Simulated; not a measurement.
# Se on Ni(100): change of the work function

Wanted: Δφ(θ) for Se/Ni(100), starting from the hollow site.

Program: an electronic-structure code. Level of theory: plane-wave DFT, PBE, built-in PAW. Results are calculated unless marked as measured.

**1. The structure**

The cell holds 4 atoms: 4 Ni. Its edges and angles: a = 2.489 Å, b = 2.489 Å, c = 23.280 Å, α = 90.0°, β = 90.0°, γ = 90.0°. Vacuum lies along c.

Structure file:

```cif
data_structure
_symmetry_space_group_name_H-M 'P 1'
_symmetry_Int_Tables_number 1
_cell_length_a 2.4890
_cell_length_b 2.4890
_cell_length_c 23.2800
_cell_angle_alpha 90.000
_cell_angle_beta 90.000
_cell_angle_gamma 90.000
_cell_volume 144.22
loop_
_atom_site_label
_atom_site_type_symbol
_atom_site_fract_x
_atom_site_fract_y
_atom_site_fract_z
_atom_site_occupancy
Ni1 Ni 0.50000 0.50000 0.38660 1
Ni2 Ni 0.00000 0.00000 0.46220 1
Ni3 Ni 0.50000 0.50000 0.53780 1
Ni4 Ni 0.00000 0.00000 0.61340 1
```

**2. The clean slab**

The bare slab comes first, as the zero from which every change is counted. The two lowest layers are held at bulk places and the upper ones relax. The dipole correction removes the false field that a one-sided slab makes across the periodic vacuum, so each face gets a flat vacuum level of its own.

input.yaml

```yaml
crystal:
  lattice:
    - [2.4890158698, 0.0, 0.0]
    - [0.0, 2.4890158698, 0.0]
    - [0.0, 0.0, 23.28]
  atoms:
    - { symbol: Ni, position: [0.5, 0.5, 0.3865979381], spin: 0.7 }
    - { symbol: Ni, position: [0.0, 0.0, 0.4621993127], spin: 0.7 }
    - { symbol: Ni, position: [0.5, 0.5, 0.5378006873], spin: 0.7 }
    - { symbol: Ni, position: [0.0, 0.0, 0.6134020619], spin: 0.7 }
magnetization:
  spin_polarized: true
kpoints:
  mp_grid: { grid: [12, 12, 1] }
hamiltonian:
  xc: pbe
scf:
  occupations: { method: fermi_dirac, width: 0.1 }
  convergence: { dr2_threshold: 1.0e-08 }
efield:
  axis: 3
  dipole_correction: true
  ramp_position: 0.97
  ramp_width: 0.06
relax:
  f_tol: 0.02
  max_steps: 60
  constraints: [{ sites: [0, 1] }]
output:
  write_potential: true
  write_density: true
  volumetric_format: npy
```

Command:

```sh
dft run input.yaml --threads 4 --pin off --max-ram 16384MiB --backend cpu --events-out ev --progress --plain --runs-dir out
```

Numbers of over 12 decimals in the logs are rounded to 6 here.

The log of the run:

```text
Engine: dft, aarch64-unknown-linux-gnu
Pseudopotentials: kind: paw
Pseudopotential: Ni, paw, valence charge 18, recommended cutoff 420 eV (normal), Ni.paw
Functional definition: PBE
  parameter kappa = 0.804
  parameter beta = 0.066725
  exchange = pbe_x(kappa = kappa, mu = beta*pi^2/3)
  correlation = pbe_c(beta = beta)
Crystal: 4 atoms, lattice volume = 144.224 Å³
Basis set: ecut = 420 eV, 2797 PW (Γ), exchange–correlation on 36×36×320 points (8 copies of the dense FFT grid, shifted against one another)
Bands: 45, of which v1, the nominal top of the filled ones, is band 36 counted from 1 (35 counted from 0)
Symmetry: 8 space group operations
k-points: 28 of 144
Non-local potential: Ni, projectors of the file, l = 0: 3, l = 1: 2, l = 2: 3, l = 3: 1
PAW form: soft (Blöchl's): semilocal exchange-correlation on the pseudo side does not see the compensation charge
PAW one-centre angular grid: Ni, 590 points (default); XC on 64 Gauss nodes
Initial density: superposition of atomic densities (neutral atoms: chi_scale 0, normalization atom)
Starting moments: Σ|m| = 2.8 μB on 4 of 4 sites
Initial wavefunctions: pseudopotential atomic-orbital guess
Functional: x = pbe(κ = 0.804, μ = 0.219515), c = pbe(β = 0.066725)
SCF iter   1: F=—  HF=-23353.273584 eV  |F-HF|=—  |Δ(HF+E_count)|=         —  Δρ=2.27e-2 (↑1.48e-2 ↓2.27e-2)  dr2=3.71e0  dr2_m=2.44e-1  M=2.982 μB ∫|m|=3.119 μB  β_m=1.00  ethr=3.10e-3  p=-0.000 e·Å  D=-6.64e-14 V/Å  ΔV_dip=0.00 eV  dr2_dipole=1.59e-8  V_vac-E_F(+/−)=7.12/7.12 eV  ⟨swp⟩=12.1  Hψ=13190  notcnv=0  defer=20
Mixer restart at iter 1: flushing history
efield: sawtooth ramp at fractional position 0.9700 (set: `efield.ramp_position`, or a place that a band, a saddle search or an elastic batch's reference lends), width 0.0600; the density the first Hamiltonian is built on has a dipole p = -0.000 e·Å; the dipole correction subtracts the counter field D = -6.64e-14 V/Å, which shifts the + side's vacuum level by +0.00 eV against the − side's; the planar-averaged density in the ramp window peaks in size at 2.1e-5 e/Å³
preconditioner: auto → LDOS  [metal: Δε(μ)=0.011 eV  Ē_g=6.947 eV  σ=0.100 eV  W_gap=0.03  n_scr=18 (ndim 8)  ℏωp=19.6 eV  f_vac=0.627  D(μ)=8.52/eV (n_scr^D=84)]
spin=Collinear: LDOS preconditioning applied to the charge; magnetization (m = ρ↑ − ρ↓) channel mixes plain (no charge-response kernel on spin).
SCF iter   2: F=—  HF=-23353.965802 eV  |F-HF|=—  |Δ(HF+E_count)|=   6.92e-1  Δρ=1.21e-2 (↑1.21e-2 ↓9.33e-3)  dr2=7.32e-1  dr2_m=5.55e-3  M=2.942 μB ∫|m|=3.205 μB  β_m=0.33  ethr=3.10e-3  p=-0.000 e·Å  D=-5.03e-4 V/Å  ΔV_dip=0.01 eV  dr2_dipole=3.44e-4  V_vac-E_F(+/−)=6.25/6.24 eV  ⟨swp⟩=2.6  Hψ=4391  notcnv=0  defer=71
density mixer auto → msr1: a metal under ldos (density of states about μ 3.98 of a free-electron gas's, 18 screened modes)
SCF iter   3: F=—  HF=-23355.551918 eV  |F-HF|=—  |Δ(HF+E_count)|=    1.59e0  Δρ=4.88e-3 (↑4.88e-3 ↓4.71e-3)  dr2=1.34e-1  dr2_m=2.77e-3  M=2.939 μB ∫|m|=3.247 μB  β_m=0.46  ethr=1.02e-3  p=0.000 e·Å  D=3.79e-5 V/Å  ΔV_dip=-0.00 eV  dr2_dipole=3.40e-4  V_vac-E_F(+/−)=5.73/5.73 eV  ⟨swp⟩=3.0  Hψ=4152  notcnv=0  defer=71
SCF iter   4: F=—  HF=-23356.854318 eV  |F-HF|=—  |Δ(HF+E_count)|=         —  Δρ=5.23e-3 (↑4.55e-3 ↓5.23e-3)  dr2=8.94e-2  dr2_m=2.31e-3  M=2.908 μB ∫|m|=3.268 μB  β_m=0.46  ethr=1.86e-4  p=0.000 e·Å  D=3.25e-4 V/Å  ΔV_dip=-0.01 eV  dr2_dipole=2.72e-4  V_vac-E_F(+/−)=5.25/5.26 eV  ⟨swp⟩=3.1  Hψ=4802  notcnv=0  defer=73
SCF iter   5: F=—  HF=-23357.159715 eV  |F-HF|=—  |Δ(HF+E_count)|=   3.05e-1  Δρ=4.07e-3 (↑1.37e-3 ↓4.07e-3)  dr2=2.79e-2  dr2_m=4.11e-3  M=2.834 μB ∫|m|=3.203 μB  β_m=0.73  ethr=1.24e-4  p=0.000 e·Å  D=4.54e-4 V/Å  ΔV_dip=-0.01 eV  dr2_dipole=8.32e-6  V_vac-E_F(+/−)=5.09/5.10 eV  ⟨swp⟩=2.2  Hψ=4058  notcnv=0  defer=82
SCF iter   6: F=—  HF=-23357.242206 eV  |F-HF|=—  |Δ(HF+E_count)|=   8.25e-2  Δρ=3.24e-3 (↑1.11e-3 ↓3.24e-3)  dr2=1.63e-2  dr2_m=1.92e-3  M=2.757 μB ∫|m|=3.129 μB  β_m=0.87  ethr=3.88e-5  p=0.000 e·Å  D=5.28e-6 V/Å  ΔV_dip=-0.00 eV  dr2_dipole=5.76e-6  V_vac-E_F(+/−)=4.96/4.96 eV  ⟨swp⟩=2.1  Hψ=4145  notcnv=0  defer=90
SCF iter   7: F=—  HF=-23357.242451 eV  |F-HF|=—  |Δ(HF+E_count)|=   2.45e-4  Δρ=1.82e-3 (↑1.56e-3 ↓1.82e-3)  dr2=9.87e-3  dr2_m=8.37e-5  M=2.755 μB ∫|m|=3.127 μB  β_m=0.66  ethr=2.26e-5  p=0.000 e·Å  D=3.27e-4 V/Å  ΔV_dip=-0.01 eV  dr2_dipole=7.54e-5  V_vac-E_F(+/−)=4.88/4.89 eV  ⟨swp⟩=2.4  Hψ=4725  notcnv=0  defer=98
SCF iter   8: F=—  HF=-23357.240247 eV  |F-HF|=—  |Δ(HF+E_count)|=   2.20e-3  Δρ=2.55e-4 (↑1.49e-4 ↓2.55e-4)  dr2=1.70e-4  dr2_m=2.56e-5  M=2.755 μB ∫|m|=3.126 μB  β_m=0.74  ethr=1.37e-5  p=-0.000 e·Å  D=-1.23e-5 V/Å  ΔV_dip=0.00 eV  dr2_dipole=2.02e-6  V_vac-E_F(+/−)=4.91/4.91 eV  ⟨swp⟩=2.0  Hψ=3863  notcnv=0  defer=95
SCF iter   9: F=—  HF=-23357.240285 eV  |F-HF|=—  |Δ(HF+E_count)|=   3.76e-5  Δρ=2.28e-4 (↑1.75e-4 ↓2.28e-4)  dr2=8.95e-5  dr2_m=2.42e-5  M=2.752 μB ∫|m|=3.123 μB  β_m=0.72  ethr=2.35e-7  p=0.000 e·Å  D=1.30e-4 V/Å  ΔV_dip=-0.00 eV  dr2_dipole=5.69e-6  V_vac-E_F(+/−)=4.89/4.89 eV  ⟨swp⟩=3.1  Hψ=5271  notcnv=0  defer=95
SCF iter  10: F=—  HF=-23357.240274 eV  |F-HF|=—  |Δ(HF+E_count)|=   1.09e-5  Δρ=1.36e-4 (↑1.03e-4 ↓1.36e-4)  dr2=4.25e-5  dr2_m=4.06e-6  M=2.751 μB ∫|m|=3.123 μB  β_m=0.67  ethr=1.24e-7  p=-0.000 e·Å  D=-5.54e-5 V/Å  ΔV_dip=0.00 eV  dr2_dipole=1.87e-7  V_vac-E_F(+/−)=4.88/4.88 eV  ⟨swp⟩=2.4  Hψ=4528  notcnv=0  defer=95
SCF iter  11: F=—  HF=-23357.240265 eV  |F-HF|=—  |Δ(HF+E_count)|=   9.06e-6  Δρ=4.36e-5 (↑3.22e-5 ↓4.36e-5)  dr2=6.02e-6  dr2_m=2.16e-7  M=2.751 μB ∫|m|=3.123 μB  β_m=0.74  ethr=5.90e-8  p=-0.000 e·Å  D=-1.22e-5 V/Å  ΔV_dip=0.00 eV  dr2_dipole=2.13e-7  V_vac-E_F(+/−)=4.88/4.88 eV  ⟨swp⟩=2.1  Hψ=3389  notcnv=0  defer=95
SCF iter  12: F=—  HF=-23357.240265 eV  |F-HF|=—  |Δ(HF+E_count)|=   8.11e-7  Δρ=7.83e-6 (↑5.13e-6 ↓7.83e-6)  dr2=2.13e-7  dr2_m=3.28e-8  M=2.751 μB ∫|m|=3.123 μB  β_m=0.71  ethr=8.36e-9  p=-0.000 e·Å  D=-6.07e-7 V/Å  ΔV_dip=0.00 eV  dr2_dipole=4.93e-9  V_vac-E_F(+/−)=4.88/4.88 eV  ⟨swp⟩=2.5  Hψ=4576  notcnv=0  defer=95
SCF iter  13: F=—  HF=-23357.240266 eV  |F-HF|=—  |Δ(HF+E_count)|=   2.53e-7  Δρ=4.72e-6 (↑3.25e-6 ↓4.72e-6)  dr2=1.06e-8  dr2_m=1.72e-8  M=2.751 μB ∫|m|=3.123 μB  β_m=0.85  ethr=2.96e-10  p=-0.000 e·Å  D=-1.92e-7 V/Å  ΔV_dip=0.00 eV  dr2_dipole=6.69e-11  V_vac-E_F(+/−)=4.88/4.88 eV  ⟨swp⟩=2.6  Hψ=4081  notcnv=0  defer=95
[...]
spin=Collinear: LDOS preconditioning applied to the charge; magnetization (m = ρ↑ − ρ↓) channel mixes plain (no charge-response kernel on spin).
SCF iter   2: F=—  HF=-23357.251606 eV  |F-HF|=—  |Δ(HF+E_count)|=   2.08e-3  Δρ=4.93e-4 (↑4.93e-4 ↓4.31e-4)  dr2=2.42e-3  dr2_m=1.26e-5  M=2.753 μB ∫|m|=3.125 μB  β_m=0.33  ethr=1.74e-5  p=0.001 e·Å  D=8.92e-4 V/Å  ΔV_dip=-0.02 eV  dr2_dipole=6.01e-4  V_vac-E_F(+/−)=4.85/4.87 eV  ⟨swp⟩=2.0  Hψ=4020  notcnv=0  defer=97
density mixer auto → msr1: a metal under ldos (density of states about μ 3.61 of a free-electron gas's, 18 screened modes)
SCF iter   3: F=—  HF=-23357.251435 eV  |F-HF|=—  |Δ(HF+E_count)|=   1.70e-4  Δρ=4.88e-4 (↑4.88e-4 ↓2.49e-4)  dr2=7.45e-4  dr2_m=9.23e-5  M=2.753 μB ∫|m|=3.125 μB  β_m=0.45  ethr=3.36e-6  p=0.001 e·Å  D=1.05e-3 V/Å  ΔV_dip=-0.02 eV  dr2_dipole=1.32e-4  V_vac-E_F(+/−)=4.85/4.87 eV  ⟨swp⟩=1.7  Hψ=2899  notcnv=0  defer=97
SCF iter   4: F=—  HF=-23357.251505 eV  |F-HF|=—  |Δ(HF+E_count)|=   7.03e-5  Δρ=2.40e-4 (↑2.32e-4 ↓2.40e-4)  dr2=9.17e-5  dr2_m=6.34e-5  M=2.751 μB ∫|m|=3.123 μB  β_m=0.53  ethr=1.03e-6  p=0.000 e·Å  D=5.67e-4 V/Å  ΔV_dip=-0.01 eV  dr2_dipole=1.16e-5  V_vac-E_F(+/−)=4.86/4.88 eV  ⟨swp⟩=1.7  Hψ=3009  notcnv=0  defer=97
SCF iter   5: F=—  HF=-23357.251553 eV  |F-HF|=—  |Δ(HF+E_count)|=   4.73e-5  Δρ=1.13e-4 (↑1.13e-4 ↓1.13e-4)  dr2=1.01e-5  dr2_m=1.59e-5  M=2.750 μB ∫|m|=3.121 μB  β_m=0.77  ethr=1.27e-7  p=0.000 e·Å  D=2.75e-4 V/Å  ΔV_dip=-0.01 eV  dr2_dipole=3.83e-6  V_vac-E_F(+/−)=4.88/4.88 eV  ⟨swp⟩=2.0  Hψ=4028  notcnv=0  defer=97
SCF iter   6: F=—  HF=-23357.251569 eV  |F-HF|=—  |Δ(HF+E_count)|=   1.68e-5  Δρ=7.85e-5 (↑5.67e-5 ↓7.85e-5)  dr2=3.06e-5  dr2_m=6.48e-7  M=2.749 μB ∫|m|=3.121 μB  β_m=0.66  ethr=1.40e-8  p=0.000 e·Å  D=1.79e-5 V/Å  ΔV_dip=-0.00 eV  dr2_dipole=5.26e-6  V_vac-E_F(+/−)=4.88/4.88 eV  ⟨swp⟩=2.9  Hψ=5168  notcnv=0  defer=97
SCF iter   7: F=—  HF=-23357.251567 eV  |F-HF|=—  |Δ(HF+E_count)|=   2.72e-6  Δρ=2.43e-5 (↑2.43e-5 ↓2.06e-5)  dr2=3.46e-6  dr2_m=1.90e-7  M=2.749 μB ∫|m|=3.120 μB  β_m=0.58  ethr=1.40e-8  p=0.000 e·Å  D=3.63e-5 V/Å  ΔV_dip=-0.00 eV  dr2_dipole=8.58e-7  V_vac-E_F(+/−)=4.88/4.88 eV  ⟨swp⟩=2.1  Hψ=4407  notcnv=0  defer=97
SCF iter   8: F=—  HF=-23357.251567 eV  |F-HF|=—  |Δ(HF+E_count)|=   1.71e-7  Δρ=1.64e-5 (↑7.45e-6 ↓1.64e-5)  dr2=4.31e-7  dr2_m=7.83e-8  M=2.749 μB ∫|m|=3.120 μB  β_m=0.56  ethr=4.80e-9  p=0.000 e·Å  D=4.07e-5 V/Å  ΔV_dip=-0.00 eV  dr2_dipole=1.86e-8  V_vac-E_F(+/−)=4.88/4.88 eV  ⟨swp⟩=2.3  Hψ=3810  notcnv=0  defer=97
SCF iter   9: F=—  HF=-23357.251567 eV  |F-HF|=—  |Δ(HF+E_count)|=   2.09e-7  Δρ=6.24e-6 (↑6.24e-6 ↓6.00e-6)  dr2=8.28e-8  dr2_m=2.06e-8  M=2.748 μB ∫|m|=3.120 μB  β_m=0.54  ethr=5.99e-10  p=0.000 e·Å  D=3.78e-5 V/Å  ΔV_dip=-0.00 eV  dr2_dipole=2.72e-9  V_vac-E_F(+/−)=4.88/4.88 eV  ⟨swp⟩=2.8  Hψ=4699  notcnv=0  defer=97
SCF iter  10: F=—  HF=-23357.251567 eV  |F-HF|=—  |Δ(HF+E_count)|=   6.34e-9  Δρ=4.09e-6 (↑1.47e-6 ↓4.09e-6)  dr2=1.12e-8  dr2_m=8.04e-9  M=2.748 μB ∫|m|=3.120 μB  β_m=0.58  ethr=1.15e-10  p=0.000 e·Å  D=4.37e-5 V/Å  ΔV_dip=-0.00 eV  dr2_dipole=1.51e-10  V_vac-E_F(+/−)=4.88/4.88 eV  ⟨swp⟩=2.6  Hψ=4378  notcnv=0  defer=97
SCF iter  11: F=—  HF=-23357.251567 eV  |F-HF|=—  |Δ(HF+E_count)|=   2.99e-8  Δρ=1.39e-6 (↑1.36e-6 ↓1.39e-6)  dr2=4.68e-9  dr2_m=1.47e-9  M=2.748 μB ∫|m|=3.120 μB  β_m=0.55  ethr=1.56e-11  p=0.000 e·Å  D=4.29e-5 V/Å  ΔV_dip=-0.00 eV  dr2_dipole=9.23e-10  V_vac-E_F(+/−)=4.88/4.88 eV  ⟨swp⟩=2.4  Hψ=4299  notcnv=0  defer=97
SCF iter  12: F=-23357.251567 eV  HF=-23357.251567 eV  |F-HF|=5.46e-10  |Δ(HF+E_count)|=  4.22e-10  Δρ=7.51e-7 (↑2.52e-7 ↓7.51e-7)  dr2=3.17e-9  dr2_m=1.71e-10  M=2.748 μB ∫|m|=3.120 μB  ethr=6.50e-12  p=0.000 e·Å  D=4.46e-5 V/Å  ΔV_dip=-0.00 eV  dr2_dipole=5.60e-10  V_vac-E_F(+/−)=4.88/4.88 eV  ⟨swp⟩=6.8  Hψ=16903  notcnv=0
SCF 3 converged in 12 iterations: F = -23357.251567 eV  dr2 = 3.17e-9
  greatest PAW one-centre occupation: 1.001 electrons in one spin orbital (limit 2), on the Ni atom at site 3 (counted from 0), in its partial waves of l = 1
relax step   3: F+E_penalty+E_count = -23357.25156682 eV  Δ(F+E_penalty+E_count) = -4.782e-3 eV  max|allowed force component| = 1.641e-2 eV/Å  Δτ_max = 0.0268 Å  (12 SCF iters, accepted)
NSCF: frozen V_eff on 28 k-points
the band table was solved once a step of the walk had ended and its energy, with any forces and stress, was formed, with the checks that follow a solve (14613 applications of the Hamiltonian). They found nothing against the state; the energy, forces and stress were not computed again (output.eigenvalues in the input reference)
WARN: The output density's exchange-correlation potential varies sharply where the density is thin. Do not read a vacuum level from v_tot or v_xc, or from such a field of the output density. On a cell that repeats whose density bears no net charge and no dipole along the vacuum's axis use v_es (v_loc + v_h of the components); under efield.dipole_correction with no amplitude use v_es + v_field, which holds any externa [...]
SCF converged after 12 iterations
Magnetization: 2.7484 μB (37.3742 up, 34.6258 down)
Absolute magnetization: 3.1226 μB (∫|ρ↑−ρ↓|, with the PAW one-centre terms)
Spin contamination: 0.0390 ħ² per cell (⟨S²⟩ above its minimum at these occupations)
Per-site moments (μB) at R_I (Å): [(0.762882, 1.026719), (0.693008, 1.026719), (0.696430, 1.007501), (0.757957, 1.007501)]
Free energy (F): -23357.251567 eV
Harris-Foulkes:  -23357.251567 eV  (|F-HF|=5.46e-10)
Internal energy: -23357.011351 eV  (E = F + TS)
E sigma→0 (E₀):  -23357.131459 eV
Entropy (-TS):   -0.240216 eV (-60.054 meV/atom)
Fermi energy:    2.140071 eV
Dipole field:    D = 0.000007 V/Å  (p = 0.000006 e·Å, saw-weighted, corrected)
Work function:   Φ+ = 4.8828 eV   Φ− = 4.8830 eV
Levels:          The Fermi level and band energies are counted from a zero that moves with the ramp; work functions are not
--- Per-component energies (eV) ---
  E_band       = -2276.906321
  E_kinetic    = 1125.839521
  E_local      = -160320.726058  (includes V_loc(G=0)·N_el)
  E_nonlocal   = 2550.732742
  E_hartree    = 78456.156364
  E_xc         = -335.347096
  E_vxc        = -432.080370  (∫ρ·V_xc dr)
  E_paw        = -6525.524441  (= ΣΔE_a)
  E_vpaw       = -2112.983663  (= ΣTr[D̂ρ^β])
  E_aug_tail   = 0.002110  (compensation charges beyond the density's cutoff)
  E_efield     = 0.000000  (sawtooth field / dipole correction)
  E_vefield    = 0.000003  (∫n·V_field dr)
  E_ewald      = 61691.855507
  E_smearing   = -0.240216  (= −TS)
  E_closure    = 0.000000  (closes the sum)
  Σ components = -23357.251567   (vs F -23357.251567, Δ=0.00e0)
--- Forces (eV/Å), atoms counted from 1 ---
  atom   1  Ni    -0.00000000     0.00000000     0.33191270
  atom   2  Ni    -0.00000000     0.00000000    -0.32933477
  atom   3  Ni    -0.00000000     0.00000000    -0.01641471
  atom   4  Ni     0.00000000     0.00000000     0.01384867
  max |Σ_I F_I| component: 1.19e-5 eV/Å
--- Band table (eV; the first three rows and the last of 56) ---
  k-point 0 ↑: bands = [... 32 lower, 1.1728, 1.2119, 1.2119, 1.4613, 1.5649, 1.5845, 1.5845, 2.2601, ... 5 higher]
  k-point 1 ↑: bands = [... 32 lower, 0.9720, 1.0134, 1.3137, 1.3535, 1.3948, 1.5289, 1.6083, 2.6289, ... 5 higher]
  k-point 2 ↑: bands = [... 32 lower, 0.8601, 0.8667, 1.2735, 1.3092, 1.4367, 1.5181, 1.6057, 3.3597, ... 5 higher]
  k-point 27 ↓: bands = [... 32 lower, 2.4956, 2.5557, 2.7827, 2.8183, 5.6265, 5.6265, 8.0826, 8.0826, ... 5 higher]
--- Relaxed structure (3 steps of the walk, 3 accepted, 0 SCFs on fresh bases) ---
  F+E_penalty+E_count = -23357.25156682 eV   max|allowed force component| = 1.641e-2 eV/Å
  atoms:
    - { symbol: Ni, position: [0.5, 0.5, 0.386598] }
    - { symbol: Ni, position: [0.0, 0.0, 0.4621993127] }
    - { symbol: Ni, position: [0.5, 0.5, 0.538752] }
    - { symbol: Ni, position: [0, 0.0, 0.611496] }
```

It took 53 s on 4 threads of Arm Neoverse V1, shared host; peak memory 0.58 GiB.

Step by step:

| step | energy less that of the first step (eV) | largest force component (eV/Å) |
| --- | --- | --- |
| 1 | 0.0000 | 0.3940 |
| 2 | -0.0065 | 0.2673 |
| 3 | -0.0113 | 0.0164 |

Forces are held to the 8 operations that the run works with; a distortion that breaks them can't arise in this run.

The atoms that moved most (Å):

| atom | dx | dy | dz | length |
| --- | --- | --- | --- | --- |
| Ni4 | 0.000 | 0.000 | -0.044 | 0.044 |
| Ni3 | 0.000 | 0.000 | 0.022 | 0.022 |

This step gave:

```
energy at zero smearing   : -23357.1315 eV
total moment              : 2.748 μB
site moments              : 0.7629, 0.6930, 0.6964, 0.7580 μB
work function, upper face : 4.883 eV
dipole along the normal   : 5.64e-6 e·Å
```

Running mean over 1.76 Å of the planar mean; the ramp of the sawtooth is left out. Electron's electrostatic potential energy less the Fermi level against z:

| z (Å) | electron's electrostatic potential energy less the Fermi level (eV) |
| --- | --- |
| 3 | 4.88 |
| 4 | 4.88 |
| 5 | 4.88 |
| 6 | 4.84 |
| 7 | 4.38 |
| 8 | -1.70 |
| 9 | -9.86 |
| 10 | -10.3 |
| 11 | -10.3 |
| 12 | -10.2 |
| 13 | -10.9 |
| 14 | -10.5 |
| 15 | -4.60 |
| 16 | 3.97 |
| 17 | 4.81 |
| 18 | 4.88 |
| 19 | 4.88 |
| 20 | 4.88 |

Site moment by atom:

| atom | site moment (μB) |
| --- | --- |
| Ni1 | 0.763 |
| Ni2 | 0.693 |
| Ni3 | 0.696 |
| Ni4 | 0.758 |

The relaxation took 3 steps and lowered the energy by 0.011 eV; the largest force on the free atoms ends at 0.016 eV/Å.

The work function of the upper face is 4.88 eV.

(Part 1 of 4 ends here.)

[Logs are printed without paths, hosts, clocks, repeated set-up lines and the standing remarks that a program may print on its own settings, such as how far it seeks lower states.]

[Hosts, paths, dates, database ids (printed as entryN), source tags and the programs' standing remarks are cut or masked in the printed files.]

[Maps of the electrostatic potential energy from the program leave out the sawtooth potential of an applied field or a dipole correction, so their vacuum need not be flat; planar profiles and work functions include it.]
